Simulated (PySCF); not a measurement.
Gas-phase reaction: 3 SiCl₄ + Si + 4 F ⇌ 4 SiCl₃F

Computed with PySCF and rigid-rotor harmonic-oscillator thermochemistry at 1 bar. † marks an energy on the PBE0/def2-TZVP geometry and frequencies. Open shells (unrestricted): Si (multiplicity 3), F (multiplicity 2); the rest are closed-shell singlets. Spin-orbit splitting is ignored; it lowers the true energy and changes the entropy of Si, F. B3LYP is the form with VWN-RPA correlation.

PBE/def2-TZVP† gives ΔH°(298 K) = -2368 kJ.

Question: What do PBE0/def2-QZVP†, PBE0/def2-SVP†, B3LYP/def2-TZVP† give?

Answer: PBE0/def2-QZVP†: -2305 kJ; PBE0/def2-SVP†: -2220 kJ; B3LYP/def2-TZVP†: -2304 kJ. For scale, ΔH°(298 K) is -2368 kJ at this level, -2351 kJ at ωB97M-V/def2-TZVP†, and runs from -2714 to -1710 kJ over the 20 levels computed.
